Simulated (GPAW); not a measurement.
# S/Ni(100): work function by functional and basis, part 2 of 2

Aim: the work function of both faces of S/Ni(100), and its spread over functionals and bases.

GPAW 26.7.0; GPAW, PAW setups; slab in vacuum, relaxation (the session's first sound run).

So far, upper work function (eV): step 2 (relaxation, PBE, GPAW) 4.43; step 4 (self-consistent run: xc = "vdW-DF2", GPAW, PAW setups, GPAW) 4.80; step 5 (OptPBE vdW: xc = "optPBE-vdW", GPAW, PAW setups, GPAW) 4.67; step 6 (self-consistent run: xc = "RPBE") 4.32; step 7 (self-consistent run: xc = "revPBE") 4.32.

**8. Self-consistent run: xc = "LDA"**

The same geometry under LDA, to see how far the functional moves the levels against the vacuum.

Input file run.py:

```python
import json
import numpy as np
from ase import Atoms
from gpaw import GPAW, PW

slab = Atoms(
    ['Ni', 'Ni', 'Ni', 'Ni', 'S'],
    positions=[
        [1.24451, 1.24451, 7.00000],
        [0.00000, 0.00000, 8.76000],
        [1.24451, 1.24451, 10.53184],
        [-0.00000, -0.00000, 12.37019],
        [1.24451, 1.24451, 13.99278]],
    cell=[[2.48902, 0.0, 0.0], [0.0, 2.48902, 0.0], [0.0, 0.0, 20.9183]],
    pbc=[True, True, False],
    magmoms=[0.7, 0.7, 0.7, 0.7, 0.0])

slab.calc = GPAW(mode=PW(400), xc='LDA', kpts={'size': (13, 13, 1), 'gamma': True},
                 occupations={'name': 'fermi-dirac', 'width': 0.1}, nbands='160%',
                 convergence={'density': 1e-05}, maxiter=200,
                 poissonsolver={'dipolelayer': 'xy'},
                 symmetry={'tolerance': 1e-3}, txt='slab.txt')
result = {}
energy = slab.get_potential_energy()
fermi = slab.calc.get_fermi_level()
v = slab.calc.get_electrostatic_potential().mean((0, 1)) - fermi
n = slab.calc.get_pseudo_density().mean((0, 1))
L = slab.cell[2, 2]
z = np.arange(len(v)) * L / len(v)
low, high = slab.positions[:, 2].min(), slab.positions[:, 2].max()
below, above = np.interp([low - 4.8, high + 4.8], z, v)
slopes = [np.interp(x, z, np.gradient(v, z)) for x in (low - 4.8, high + 4.8)]
eps = np.array([[slab.calc.get_eigenvalues(k, s) for k in range(len(slab.calc.get_ibz_k_points()))]
                for s in range(slab.calc.get_number_of_spins())]) - fermi
top, bottom = eps[eps < 0].max(), eps[eps > 0].min()
dipole = slab.get_dipole_moment()[2]
print(f'energy {energy:.4f} eV, Fermi level {fermi:.4f} eV, dipole {dipole:.5f} e A')
print(f'potential 4.8 A off the faces, from the Fermi level: lower {below:.4f} eV, upper {above:.4f} eV')
print(f'slope of the potential there: lower {slopes[0]:.5f}, upper {slopes[1]:.5f} eV/A')
print(f'nearest levels on the mesh: {top:.4f} and {bottom:.4f} eV')
print('magnetic moment', round(slab.get_magnetic_moment(), 3))
result.update(energy=energy, fermi=fermi, dipole=dipole, below=below, above=above, slopes=slopes, edges=[top, bottom],
              z=z.tolist(), v=v.tolist(), n=n.tolist(), positions=slab.positions.tolist(),
              forces=slab.get_forces(apply_constraint=False).tolist(), moments=slab.get_magnetic_moments().tolist())
json.dump(result, open('result.json', 'w'))
```

Started as:

```console
$ OMP_NUM_THREADS=1 OPENBLAS_NUM_THREADS=1 python run.py
```

Log:

```text
energy -36.5343 eV, Fermi level 1.1175 eV, dipole 0.02117 e A
potential 4.8 A off the faces, from the Fermi level: lower 5.3142 eV, upper 4.6967 eV
slope of the potential there: lower -0.00033, upper 0.00011 eV/A
nearest levels on the mesh: -0.0000 and 0.0012 eV
magnetic moment 2.075
```

Wall time 6.1 min (1 thread of Arm Neoverse V1, shared host); peak memory 0.3 GiB.

This step gave:

```
dipole along the normal                    : 0.02117 e·Å
levels nearest the Fermi level on the mesh : -1.68e-5, 0.001235 eV from the Fermi level
upper work function                        : 4.697 eV
lower work function                        : 5.314 eV
site moments                               : 0.7535, 0.6553, 0.5933, 0.1348, 0.01180 μB
sum of the site moments                    : 2.149 μB
```

The upper face's work function is 4.697 eV, against 4.425 eV in the first plane-wave PBE run at this geometry.

**9. Real-space grid: mode = "fd"**

A real-space grid is a second complete basis, so it checks the plane-wave result.

run.py, as its differences from that of step 8:

```diff
@@ -3,3 +3,3 @@
 from ase import Atoms
-from gpaw import GPAW, PW
+from gpaw import GPAW
 
@@ -17,3 +17,3 @@
 
-slab.calc = GPAW(mode=PW(400), xc='LDA', kpts={'size': (13, 13, 1), 'gamma': True},
+slab.calc = GPAW(mode='fd', h=0.18, xc='PBE', kpts={'size': (13, 13, 1), 'gamma': True},
                  occupations={'name': 'fermi-dirac', 'width': 0.1}, nbands='160%',
```

Log:

```text
energy -31.7986 eV, Fermi level -4.6922 eV, dipole 0.01833 e A
potential 4.8 A off the faces, from the Fermi level: lower 4.9597 eV, upper 4.4246 eV
slope of the potential there: lower -0.00045, upper 0.00009 eV/A
nearest levels on the mesh: -0.0001 and 0.0030 eV
magnetic moment 2.204
```

The job ended after 28 min (1 thread; peak memory 1.2 GiB).

Numbers from this step:

```
dipole along the normal                    : 0.01833 e·Å
levels nearest the Fermi level on the mesh : -7.53e-5, 0.003029 eV from the Fermi level
upper work function                        : 4.425 eV
lower work function                        : 4.960 eV
site moments                               : 0.7854, 0.6925, 0.6476, 0.1741, 0.01591 μB
sum of the site moments                    : 2.316 μB
```

The electrostatic potential energy of an electron (without an applied field's), less the Fermi level, planar mean oscillates, so the rows of the table below give means over windows of 1.8 Å about each position, cut where the curve ends. Its maxima inside the range that stand out by 2 % of the span (Å: eV): 7.8: -2.13, 9.6: -2.07, 11.5: -1.48, 13.2: -5.47. Its minima: 7.0: -15.7, 8.7: -15.9, 10.5: -15.8, 12.4: -16.3, 14.0: -29.6.

Electrostatic potential energy of an electron (without an applied field's), less the Fermi level, planar mean against z; means over each step:

```csv
z (Å),"electrostatic potential energy of an electron (without an applied field's), less the Fermi level, planar mean (eV)"
0.90,4.95
2.70,4.96
4.50,4.81
6.30,-4.21
8.10,-8.56
9.90,-8.47
11.70,-8.10
13.50,-15.2
15.30,1.09
17.10,4.41
18.90,4.42
20.70,4.42
```

The upper face's work function is 4.425 eV, against 4.425 eV in the first plane-wave PBE run at this geometry.

**10. Atomic orbitals: mode = "lcao"**

Atom-centred orbitals end a few angstrom from the surface, which tests how much the density's tail matters.

run.py, as its differences from that of step 9:

```diff
@@ -17,4 +17,4 @@
 
-slab.calc = GPAW(mode='fd', h=0.18, xc='PBE', kpts={'size': (13, 13, 1), 'gamma': True},
-                 occupations={'name': 'fermi-dirac', 'width': 0.1}, nbands='160%',
+slab.calc = GPAW(mode='lcao', basis='dzp', h=0.18, xc='PBE', kpts={'size': (13, 13, 1), 'gamma': True},
+                 occupations={'name': 'fermi-dirac', 'width': 0.1}, nbands='120%',
                  convergence={'density': 1e-05}, maxiter=200,
```

Log:

```text
energy -29.6305 eV, Fermi level -4.6710 eV, dipole 0.01803 e A
potential 4.8 A off the faces, from the Fermi level: lower 4.9342 eV, upper 4.4078 eV
slope of the potential there: lower -0.00025, upper -0.00000 eV/A
nearest levels on the mesh: -0.0029 and 0.0042 eV
magnetic moment 2.205
```

Wall time 49 min (1 thread); peak memory 0.32 GiB.

This step gave:

```yaml
dipole_along_the_normal: 0.01803 e·Å
levels_nearest_the_fermi_level_on_the_mesh: -0.002936, 0.004204 eV from the Fermi level
upper_work_function: 4.408 eV
lower_work_function: 4.934 eV
site_moments: 0.7805, 0.6824, 0.6461, 0.1819, 0.01581 μB
sum_of_the_site_moments: 2.307 μB
```

Electrostatic potential energy of an electron (without an applied field's), less the Fermi level, planar mean against z:

```csv
z (Å),"electrostatic potential energy of an electron (without an applied field's), less the Fermi level, planar mean (eV)"
0.0,4.67
0.5,4.93
1.0,4.93
1.5,4.93
2.0,4.93
2.5,4.93
3.0,4.93
3.5,4.93
4.0,4.91
4.5,4.86
5.0,4.68
5.5,4.06
6.0,1.79
6.5,-6.01
7.0,-15.7
7.5,-6.50
8.0,-2.68
8.5,-12.4
9.0,-12.9
9.5,-2.81
10.0,-5.88
10.5,-15.7
11.0,-7.14
11.5,-1.60
12.0,-9.79
12.5,-15.6
13.0,-6.40
13.5,-11.7
14.0,-29.5
14.5,-9.17
15.0,1.52
15.5,3.89
16.0,4.33
16.5,4.40
17.0,4.41
17.5,4.41
18.0,4.41
18.5,4.41
19.0,4.41
19.5,4.41
20.0,4.41
20.5,4.41
```

The upper face's work function is 4.408 eV, against 4.425 eV in the first plane-wave PBE run at this geometry.

**11. Cost and result by level**

Times are for 1 thread of Arm Neoverse V1, shared host. Results by setting:

```csv
no.,run,upper work function (eV),lower work function (eV),time,memory (GiB)
1,pw,4.425,4.961,6.1 min,0.3
2,vdW DF2,4.799,5.314,6.8 min,0.38
3,optPBE vdW,4.668,5.124,8.3 min,0.38
4,RPBE,4.319,4.795,6.4 min,0.3
5,revPBE,4.321,4.817,6.3 min,0.3
6,LDA,4.697,5.314,6.1 min,0.3
7,fd,4.425,4.960,28 min,1.2
8,lcao,4.408,4.934,49 min,0.32
```

**12. Side by side**

Results and costs are gathered.

This step: comparison of work functions, dipole and cost (GPAW 26.7.0).

Ladder, by row:

```csv
step,code,"work function, upper (eV)","work function, lower (eV)",dipole (e Å),wall time (s),peak memory (GiB),threads
pw,GPAW,4.425,4.961,0.0184,366,0.3,1
vdW-DF2,GPAW,4.799,5.314,0.01768,409.3,0.38,1
optPBE-vdW,GPAW,4.668,5.124,0.01567,499.6,0.38,1
RPBE,GPAW,4.319,4.795,0.01632,382.9,0.3,1
revPBE,GPAW,4.321,4.817,0.01703,377.9,0.3,1
LDA,GPAW,4.697,5.314,0.02117,368.8,0.3,1
fd,GPAW,4.425,4.96,0.01833,1666,1.17,1
lcao,GPAW,4.408,4.934,0.01803,2922,0.32,1
```

**13. A changed run**

One more run, with changed settings.

This step: GPAW, PAW setups; slab in vacuum (GPAW 26.7.0).

run.py, as its differences from that of step 10:

```diff
@@ -17,5 +17,5 @@
 
-slab.calc = GPAW(mode='lcao', basis='dzp', h=0.18, xc='PBE', kpts={'size': (13, 13, 1), 'gamma': True},
-                 occupations={'name': 'fermi-dirac', 'width': 0.1}, nbands='120%',
-                 convergence={'density': 1e-05}, maxiter=200,
+slab.calc = GPAW(mode='fd', h=0.4, xc='PBE', kpts={'size': (13, 13, 1), 'gamma': True},
+                 occupations={'name': 'fermi-dirac', 'width': 0.1}, nbands='160%',
+                 convergence={'density': 1e-05}, maxiter=100,
                  poissonsolver={'dipolelayer': 'xy'},
```

Log:

```text
energy -34.2872 eV, Fermi level -4.6701 eV, dipole 0.02142 e A
potential 4.8 A off the faces, from the Fermi level: lower 4.9828 eV, upper 4.3573 eV
slope of the potential there: lower -0.00045, upper 0.00009 eV/A
nearest levels on the mesh: -0.0002 and 0.0016 eV
magnetic moment 2.165
```

Elapsed: 6.1 min, on 1 thread; peak memory 0.33 GiB.

The run finished. A setting was moved off its sound value on purpose, so it serves as a test and not as the result.

The fault put into the input: a grid far too coarse (mode = "fd" and h = 0.4).

The two runs compared:

```csv
quantity,this run,sound run,difference
dipole along the normal (e·Å),0.021417,0.018397,0.00302
upper work function (eV),4.3573,4.4251,-0.0678
lower work function (eV),4.9828,4.9615,0.0214
sum of the site moments (μB),2.2839,2.3174,-0.0335
```

The two runs differ clearly in the upper work function: 4.36 eV against 4.43 eV.

**14. Summary of results**

* work function, upper and lower face: 4.425 and 4.961 eV
* dipole along the normal: 0.0184 e Å

**Reading.** With plane waves and PBE the work function is 4.43 eV on the upper face and 4.96 eV on the lower. The two faces differ by 0.54 eV, the step that the slab's dipole makes (e p/(ε0 A) gives 0.54 eV), so the dipole layer is needed. Over the sound runs of the table the upper face's work function spans 4.319 (RPBE) to 4.799 eV (vdW-DF2). The cell of 6.20 Å² holds one S, started on one chosen site; other sites and coverages weren't tried. One magnetic start was tried; another order may lie lower. The in-plane lattice was kept as typed, which isn't the functional's own and leaves some strain; spin-orbit coupling and temperature are left out.

[Logs are printed without paths, hosts, clocks, repeated set-up lines and the standing remarks that a program may print on its own settings, such as how far it seeks lower states.]

[Hosts, paths, dates, database ids (printed as entryN), source tags and the programs' standing remarks are cut or masked in the printed files.]
